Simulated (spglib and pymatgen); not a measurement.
Given:

```yaml
crystal:
  lattice:
    - [7.12509, 0.00000, 0.00000]
    - [-3.56255, 6.17051, 0.00000]
    - [0.00000, 0.00000, 6.07510]
  atoms:
    - { symbol: Rb, position: [0.33333, 0.66667, 0.25490] }
    - { symbol: Rb, position: [0.66667, 0.33333, 0.74510] }
    - { symbol: Li, position: [0.00000, 0.00000, 0.00000] }
    - { symbol: Rh, position: [0.00000, 0.00000, 0.50000] }
    - { symbol: Cl, position: [0.84393, 0.15607, 0.27303] }
    - { symbol: Cl, position: [0.15607, 0.84393, 0.72697] }
    - { symbol: Cl, position: [0.84393, 0.68786, 0.27303] }
    - { symbol: Cl, position: [0.15607, 0.31214, 0.72697] }
    - { symbol: Cl, position: [0.31214, 0.15607, 0.27303] }
    - { symbol: Cl, position: [0.68786, 0.84393, 0.72697] }
```

Task: Reduce this cell to its standard setting and name the space group.

Result: Trigonal, point group -3m, Pearson symbol hP10; the primitive cell holds 10 atoms. Sites, in one of the equivalent choices of origin:

Space group P-3m1 (No. 164); a = b = 7.125 Å, c = 6.075 Å, α = β = 90.00°, γ = 120.00°

```tsv
atom	site	symmetry	x	y	z
Rb	2d	3m.	0.3333	0.6667	0.2549
Li	1a	-3m.	0.0000	0.0000	0.0000
Rh	1b	-3m.	0.0000	0.0000	0.5000
Cl	6i	.m.	0.3121	0.1561	0.2730
```

The structure is the DFT-relaxed one (GGA, GGA+U or r2SCAN) of Materials Project entry mp-1206187. Worked out with spglib and pymatgen to 0.01 Å.
